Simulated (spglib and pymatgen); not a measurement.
Simulated powder pattern, Cu Kα, λ = 1.54184 Å (kinematic, ideal powder, no thermal factors, no anomalous dispersion; the 14 strongest lines at most, above 1 %, up to 2θ = 90°):

| 2θ (°) | I/Imax (%) |
|---|---|
| 24.77 | 14 |
| 27.84 | 68 |
| 31.85 | 100 |
| 31.95 | 99 |
| 37.60 | 94 |
| 41.93 | 78 |
| 49.13 | 42 |
| 57.51 | 25 |
| 57.63 | 25 |
| 60.92 | 12 |
| 66.47 | 16 |
| 66.59 | 16 |
| 70.23 | 19 |
| 70.39 | 19 |

Pick the candidate that matches the pattern.
(A) LaBr3, P6₃/m (No. 176), a = b = 8.0540 Å, c = 4.5103 Å, α = β = 90.00°, γ = 120.00°
(B) LaI3, Cmcm (No. 63), a = 4.4552 Å, b = 14.6294 Å, c = 10.1612 Å, α = β = γ = 90.00°
(C) LaGe2, I4₁/amd, origin choice 1 (No. 141), a = b = 4.3210 Å, c = 15.6811 Å, α = β = γ = 90.00°
(D) La3Ge5, Fdd2 (No. 43), a = 6.1052 Å, b = 18.2502 Å, c = 14.3792 Å, α = β = γ = 90.00°

D, La3Ge5, Fdd2 (No. 43), a = 6.1052 Å, b = 18.2502 Å, c = 14.3792 Å, α = β = γ = 90.00°

Other candidates: LaI3, DFT-relaxed, Materials Project mp-27979; LaBr3, DFT-relaxed, Materials Project mp-23263; LaGe2, DFT-relaxed, Materials Project mp-19761.

Structure: Materials Project mp-1211671, relaxed with DFT. Analysis: spglib and pymatgen, 0.01 Å.
